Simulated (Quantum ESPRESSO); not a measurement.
## Electric field gradients in LiBr (changed cell)

```
LiBr
1.0
    4.16057     0.00000     0.00000
   -2.08028     3.60316     0.00000
    0.00000     0.00000     6.62636
Li Br
2 2
Direct
  0.66667   0.33333   0.87837
  0.33333   0.66667   0.37837
  0.66667   0.33333   0.49663
  0.33333   0.66667   0.99663
```
The cell was made here from a computed Materials Project entry: strained by -1 % along the unique axis and by +0.5 % across it, atoms relaxed (PBE without dispersion, pw.x of a modified build of Quantum ESPRESSO, symmetry kept). The parent is LiBr in P6₃mc; whether this form has been observed was not checked. Stability against distortions was not tested.

Computed: field gradients by a PBE PAW density (pw.x of Quantum ESPRESSO, JTH datasets) with the all-electron reconstruction of Petrilli and co-workers, 20 Ha, k-mesh 6×6×4 through Γ.

```tsv
site	site symmetry	Vzz (10²¹ V/m²)	η_Q	∣C_Q∣ (MHz)
Li (atoms 1, 2)	3m	under 0.2	–	under 0.19 (⁷Li)
Br (atoms 3, 4)	3m	-0.41	0.00	3.12 (⁷⁹Br)
```

Quadrupole moments taken as inputs (sizes, barn, from the tables of PySCF and pymatgen): ⁷Li 0.0401, ⁷⁹Br 0.313.

Principal values are ordered |Vxx| ≤ |Vyy| ≤ |Vzz|, η = (Vxx − Vyy)/Vzz, and C_Q = eQVzz/h is given by its size. Cores are frozen. Against all-electron runs on small test molecules, this scheme's |Vzz| missed by −5 % on Br.
